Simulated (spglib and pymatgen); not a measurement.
A powder of KNaMo(OF2)2 is tetragonal.

Simulated powder pattern, Mo Kα, λ = 0.71073 Å (kinematic, ideal powder, no thermal factors, no anomalous dispersion; the 18 strongest lines at most, above 1 %, up to 2θ = 45°):

```json
[
 {"2θ (°)": "4.81", "I/Imax (%)": "23"},
 {"2θ (°)": "8.26", "I/Imax (%)": "100"},
 {"2θ (°)": "9.49", "I/Imax (%)": "59"},
 {"2θ (°)": "9.63", "I/Imax (%)": "34"},
 {"2θ (°)": "10.64", "I/Imax (%)": "12"},
 {"2θ (°)": "13.43", "I/Imax (%)": "26"},
 {"2θ (°)": "13.54", "I/Imax (%)": "63"},
 {"2θ (°)": "15.79", "I/Imax (%)": "24"},
 {"2θ (°)": "19.04", "I/Imax (%)": "50"},
 {"2θ (°)": "19.34", "I/Imax (%)": "21"},
 {"2θ (°)": "21.31", "I/Imax (%)": "13"},
 {"2θ (°)": "21.38", "I/Imax (%)": "16"},
 {"2θ (°)": "21.58", "I/Imax (%)": "9.7"},
 {"2θ (°)": "23.44", "I/Imax (%)": "27"},
 {"2θ (°)": "24.83", "I/Imax (%)": "15"},
 {"2θ (°)": "27.06", "I/Imax (%)": "15"},
 {"2θ (°)": "27.27", "I/Imax (%)": "26"},
 {"2θ (°)": "33.47", "I/Imax (%)": "12"}
]
```

Problem. Index the lines and give the lattice centring and cell parameters.

Solution. Centring P, a = b = 6.0768 Å, c = 8.4639 Å, α = β = γ = 90.00°. Lines: 4.81° (001), 8.26° (101), 9.49° (110), 9.63° (002), 10.64° (111), 13.43° (200), 13.54° (112), 15.79° (211), 19.04° (220), 19.34° (004), 21.31° (310), 21.38° (222), 21.58° (114), 23.44° (312), 24.83° (321), 27.06° (400), 27.27° (224), 33.47° (404). The structure behind the pattern has space group P4/nmm, origin choice 1 (No. 129); the lines alone need not fix it.

The structure is the DFT-relaxed one (GGA, GGA+U or r2SCAN) of Materials Project entry mp-975958. (spglib and pymatgen; tolerance 0.01 Å.)
